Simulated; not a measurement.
# The perfect armchair BP nanoribbon (N = 6, F edges), part 4 of 4

What gap, if any, does the armchair BP nanoribbon (N = 6, F edges) have, and how does it change with the functional and under strain?

DFT PBE, plane waves, PAW; relaxation of a wire's period (the session's first sound run).

So far, band gap (eV): step 3 (the wire at its relaxed period, PBE) 1.27; step 5 (levels at the same atoms, level PBEsol, cutoff 420 eV, PBEsol PBE) 1.25; step 6 (levels at the same atoms, level r2SCAN, cutoff 500 eV, r2SCAN PBE) 1.47; step 7 (levels at the same atoms, level HSE06, cutoff 420 eV, HSE06 PBE) 1.81; step 9 (At a strained period, period over the relaxed period 1.06, k-mesh 1×1×10, PBE) 1.24.

### 10. At a strained period, period over the relaxed period 1.03, k-mesh 1×1×11 (continued)

Level of this step: DFT PBE, plane waves, PAW; relaxation at a fixed period.

The electronic bands at the labelled points (eV, zero at the Fermi level):

| point | band 35 | band 36 | band 37 | band 38 | band 39 | band 40 | band 41 | band 42 |
| --- | --- | --- | --- | --- | --- | --- | --- | --- |
| Γ | -1.98 | -1.53 | -0.74 | -0.67 | 0.63 | 0.73 | 1.28 | 1.88 |
| halfway | -2.32 | -1.86 | -1.52 | -0.90 | 1.38 | 1.56 | 1.58 | 1.91 |
| Z | -2.51 | -2.51 | -1.39 | -1.39 | 1.54 | 1.54 | 1.82 | 1.82 |

The gap is 1.30 eV, against 1.27 eV under PBE at the relaxed period.

### 11. A varied input

This step: DFT LDA, plane waves, PAW; bands of a perfect wire at the PBE geometry; changed: scf.eigensolver.kind = "davidson", scf.mixing.algorithm = "broyden", scf.mixing.beta = 0.05.

The atoms of the band run (LDA) are kept and the input is varied, to see whether the result depends on it.

Contents of input.yaml:

```yaml
crystal:
  lattice:
    - [17.895, 0.0, 0.0]
    - [0.0, 7.0, 0.0]
    - [0.0, 0.0, 5.6765020379]
  atoms:
    - { symbol: B, position: [0.275799126, 0.5, 0.001006426] }
    - { symbol: B, position: [0.455391568, 0.5, 0.005105976] }
    - { symbol: B, position: [0.633298037, 0.5, 0.006780261] }
    - { symbol: P, position: [0.283321272, 0.5, 0.324172454] }
    - { symbol: P, position: [0.455456119, 0.5, 0.334464862] }
    - { symbol: P, position: [0.63335846, 0.5, 0.336412996] }
    - { symbol: F, position: [0.791854501, 0.5, 0.401350211] }
    - { symbol: F, position: [0.20297956, 0.5, 0.444649465] }
    - { symbol: B, position: [0.366679587, 0.5, 0.506780261] }
    - { symbol: B, position: [0.544586056, 0.5, 0.505105976] }
    - { symbol: B, position: [0.724178498, 0.5, 0.501006426] }
    - { symbol: P, position: [0.366619164, 0.5, 0.836412996] }
    - { symbol: P, position: [0.544521505, 0.5, 0.834464862] }
    - { symbol: P, position: [0.716656352, 0.5, 0.824172454] }
    - { symbol: F, position: [0.208123123, 0.5, 0.901350211] }
    - { symbol: F, position: [0.796998064, 0.5, 0.944649465] }
kpoints:
  mp_grid: { grid: [1, 1, 11] }
  band_path: { path: ["Γ", Z], npoints: 50 }
scf:
  occupations: { method: fermi_dirac, width: 0.05 }
  eigensolver: { kind: davidson }
  mixing: { algorithm: broyden, beta: 0.05 }
hamiltonian:
  xc: lda
```

Launch:

```console
$ dft run input.yaml --threads 8 --pin off --max-ram 16384MiB --backend cpu --events-out ev --progress --plain --runs-dir out
```

Numbers of over 12 decimals in the logs are rounded to 6 here.

The log of the run:

```text
[...]
Crystal: 16 atoms, lattice volume = 711.067 Å³
Basis set: ecut = 420 eV, 13919 PW (Γ)
Bands: 54, of which v1, the nominal top of the filled ones, is band 38 counted from 1 (37 counted from 0)
Symmetry: 4 space group operations
[...]
k-points: 6 of 11 (time reversal used)
[...]
SCF iter   1: F=—  HF=-8427.530041 eV  |F-HF|=—  |Δ(HF+E_count)|=         —  Δρ=5.10e-3  dr2=1.52e-1  ethr=1.77e-3  ⟨swp⟩=11.5  Hψ=1874  notcnv=0
[...]
SCF iter  18: F=-8427.519452 eV  HF=-8427.519452 eV  |F-HF|=0.00e0  |Δ(HF+E_count)|=   3.70e-8  Δρ=1.15e-6  dr2=1.08e-8  ethr=1.40e-10  ⟨swp⟩=3.0  Hψ=650  notcnv=0
SCF 1 converged in 18 iterations: F = -8427.519452 eV  dr2 = 1.08e-8
[...]
SCF converged after 18 iterations
[...]
Free energy (F): -8427.519452 eV
[...]
Internal energy: -8427.519450 eV  (E = F + TS)
E sigma→0 (E₀):  -8427.519451 eV
Entropy (-TS):   -0.000002 eV (-0.000 meV/atom)
Fermi energy:    -1.648684 eV
[...]
--- Band table (eV; the first three rows and the last of 6) ---
  k-point 0: bands = [... 34 lower, -3.7283, -3.0359, -2.3739, -2.2615, -1.0445, -0.8975, -0.3204, 0.0635, ... 12 higher]
  k-point 1: bands = [... 34 lower, -3.7071, -3.2091, -2.4579, -2.4027, -0.8312, -0.6886, -0.3048, 0.0520, ... 12 higher]
  k-point 2: bands = [... 34 lower, -3.6464, -3.5942, -2.8442, -2.4899, -0.3995, -0.3610, -0.0828, -0.0116, ... 12 higher]
  k-point 5: bands = [... 34 lower, -4.3491, -4.0508, -3.1829, -2.9969, -0.1559, -0.0143, 0.0221, 0.2064, ... 12 higher]
```

Wall time 16 s (8 threads of AMD EPYC 7R43, shared host); peak memory 2.6 GiB.

Numbers from this step:

```yaml
band_gap: 1.217 eV
```

It took 16 s against 14 s for the run it varies.

The band gap stays within 0.2 % plus 0.001 of the run it varies.

### 12. A varied input: basis.xc_grid = 2

This step: DFT LDA, plane waves, PAW; bands of a perfect wire at the PBE geometry; changed: basis.xc_grid = 2.

The atoms of the band run (LDA) are kept and the input is varied, to see whether the result depends on it.

input.yaml: that of step 11 with these lines changed.

```diff
@@ -27,5 +27,5 @@
   occupations: { method: fermi_dirac, width: 0.05 }
-  eigensolver: { kind: davidson }
-  mixing: { algorithm: broyden, beta: 0.05 }
 hamiltonian:
   xc: lda
+basis:
+  xc_grid: 2
```

The log of the run:

```text
[...]
Crystal: 16 atoms, lattice volume = 711.067 Å³
Basis set: ecut = 420 eV, 13919 PW (Γ), exchange–correlation on 240×96×80 points (8 copies of the dense FFT grid, shifted against one another)
Bands: 54, of which v1, the nominal top of the filled ones, is band 38 counted from 1 (37 counted from 0)
Symmetry: 4 space group operations
[...]
k-points: 6 of 11 (time reversal used)
[...]
--- Band table (eV; the first three rows and the last of 6) ---
  k-point 0: bands = [... 34 lower, -3.7283, -3.0360, -2.3739, -2.2615, -1.0445, -0.8975, -0.3204, 0.0634, ... 12 higher]
  k-point 1: bands = [... 34 lower, -3.7071, -3.2091, -2.4579, -2.4027, -0.8312, -0.6887, -0.3048, 0.0519, ... 12 higher]
  k-point 2: bands = [... 34 lower, -3.6464, -3.5942, -2.8442, -2.4899, -0.3995, -0.3611, -0.0828, -0.0117, ... 12 higher]
  k-point 5: bands = [... 34 lower, -4.3491, -4.0508, -3.1829, -2.9970, -0.1559, -0.0144, 0.0221, 0.2064, ... 12 higher]
[key lines of the parts left out:]
SCF converged after 8 iterations
Free energy (F): -8427.519393 eV
Fermi energy:    -1.648730 eV
```

It took 14 s on 8 threads; peak memory 2.6 GiB; 1.9 min of CPU time.

It took 14 s against 14 s for the run it varies.

The band gap stays within 0.2 % plus 0.001 of the run it varies.

Against step 4 (now other density grid), the free energy stays within 0.05 meV an atom. The total energy is settled to 1 meV an atom between these two settings.

### 13. Summary of results

```yaml
cell_length_pbe: 5.677 Å
conductance_pbe: 4.2e-11 G₀
gap_pbe: 1.27 eV
gap_lda: 1.22 eV
gap_pbesol: 1.25 eV
gap_r2scan: 1.47 eV
gap_hse06: 1.81 eV
gap_period_scaled_by_1p06: 1.24 eV
gap_period_scaled_by_1p03: 1.30 eV
```

Under PBE the cell's length is 5.68 Å, and a gap of 1.27 eV makes it a semiconductor. At the relaxed period the wire is gapped under every functional, from 1.22 eV (LDA) to 1.81 eV (HSE06). Weak screening in one dimension makes quasiparticle gaps larger than the semilocal gaps, as a rule. Transport is coherent and elastic here: the atoms are frozen, so scattering by vibrations plays no part. A hybrid's gap is read on a coarse mesh, without a band path.

[Logs are printed without paths, hosts, clocks, repeated set-up lines and the standing remarks that a program may print on its own settings, such as how far it seeks lower states.]

[Hosts, paths, dates, database ids (printed as entryN), source tags and the programs' standing remarks are cut or masked in the printed files.]
